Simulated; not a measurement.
H2AlFN, SMILES `[NH2][Al-][F]` (excited triplet) (charge -1, multiplicity 3). This triplet is an excited state, 1.74 eV above the relaxed singlet at the level frozen-core CCSD(T)/aug-cc-pVTZ // PBE0-D3(BJ)/def2-TZVPD.

These are LC-ωPBE/aug-cc-pVTZ // PBE0-D3(BJ)/def2-TZVPD values and carry that method's errors.

Input for the program:
```yaml
crystal:
  periodic: [false, false, false]
  atoms:
    - { symbol: N, position_ang: [-0.697523, 0.173362, -0.115557] }
    - { symbol: Al, position_ang: [0.930341, -0.489921, 0.474208] }
    - { symbol: F, position_ang: [2.318351, 0.039415, -0.378054] }
    - { symbol: H, position_ang: [-1.202765, 0.772747, 0.521914] }
    - { symbol: H, position_ang: [-1.348404, -0.495603, -0.502509] }
basis:
  gaussian: { orbitals: aug-cc-pVTZ }
hamiltonian:
  xc: lc_wpbe
total_charge: -1
magnetization:
  spin_polarized: true
  initial_magnetization: 2
```

Output:

```
Functional definition: LC-wPBE
891 factors; their error is unknown
389 factors; integrals over basis functions are off by at most 3.6e-5 eV
mean field evaluation 1: about -10831.8287 eV, gradient 2.4e1 eV
mean field evaluation 2: about -10832.3092 eV, gradient 2.5e1 eV
mean field evaluation 4: about -10834.6286 eV, gradient 1.3e0 eV
mean field evaluation 8: about -10834.7082 eV, gradient 2.7e-1 eV
mean field evaluation 16: about -10834.7467 eV, gradient 1.1e-1 eV
mean field evaluation 32: about -10835.3762 eV, gradient 1.9e-2 eV
mean field -10835.37622211 eV, -398.1927316808 hartree, gradient 2.7e-5 eV, S^2 2.001765; 6 other end points of the search recorded, 0 dependent functions left out
reference -10835.37622212 eV, -398.1927316812 hartree; 17, 15 occupied and 171, 173 virtual orbitals, 891 factors
Total energy: -10835.37622212 eV, -398.1927316812 hartree
```
